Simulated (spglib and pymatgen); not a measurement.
Simulated powder pattern, Cu Kα1, λ = 1.54056 Å (kinematic, ideal powder, no thermal factors, no anomalous dispersion; the 14 strongest lines at most, above 1 %, up to 2θ = 90°):

| 2θ (°) | I/Imax (%) |
|---|---|
| 26.13 | 100 |
| 26.20 | 49 |
| 26.81 | 48 |
| 27.75 | 49 |
| 30.80 | 34 |
| 35.33 | 15 |
| 39.25 | 14 |
| 42.34 | 15 |
| 45.07 | 12 |
| 46.90 | 11 |
| 48.11 | 15 |
| 48.99 | 18 |
| 58.32 | 12 |
| 62.11 | 11 |

Problem. Pick the candidate that matches the pattern.
A. Rb2Zr3OF12, R-3m, hexagonal axes (No. 166), a = b = 7.8619 Å, c = 30.3901 Å, α = β = 90.00°, γ = 120.00°
B. RbMoAsO6, Fddd, origin choice 1 (No. 70), a = 11.3135 Å, b = 13.1674 Å, c = 16.6154 Å, α = β = γ = 90.00°
C. RbZr2(AsO4)3, R-3c, hexagonal axes (No. 167), a = b = 9.1542 Å, c = 25.6112 Å, α = β = 90.00°, γ = 120.00°
D. Rb8Zr(MoO4)6, C2/m (No. 12), a = 10.1928 Å, b = 19.2693 Å, c = 8.0757 Å, α = γ = 90.00°, β = 107.81°

Solution. D, Rb8Zr(MoO4)6, C2/m (No. 12), a = 10.1928 Å, b = 19.2693 Å, c = 8.0757 Å, α = γ = 90.00°, β = 107.81°

Other candidates: RbMoAsO6, DFT-relaxed, Materials Project mp-16991; Rb2Zr3OF12, DFT-relaxed, Materials Project mp-17085; RbZr2(AsO4)3, DFT-relaxed, Materials Project mp-1194730.

The structure is the DFT-relaxed one (GGA, GGA+U or r2SCAN) of Materials Project entry mp-1197988. Worked out with spglib and pymatgen to 0.01 Å.
